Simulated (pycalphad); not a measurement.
CALPHAD calculation (pycalphad, COST 507 light-alloy database (1999)), 1 atm. The database dates from 1999; later assessments differ in places, in temperatures and in the compounds included. Diffusion is slow at the low end, where real alloys seldom reach equilibrium.

**Ta-0.6Ti (at.%): equilibrium cooling sequence**

| T (K) | phases above | phases below |
|---|---|---|
| 3280.7 | LIQUID | BCC_A2 + LIQUID |
| 3265.9 | BCC_A2 + LIQUID | BCC_A2 |

Changes were sought between steps of 50 K, so a narrower field can be missed.

BCC_A2 is bcc.
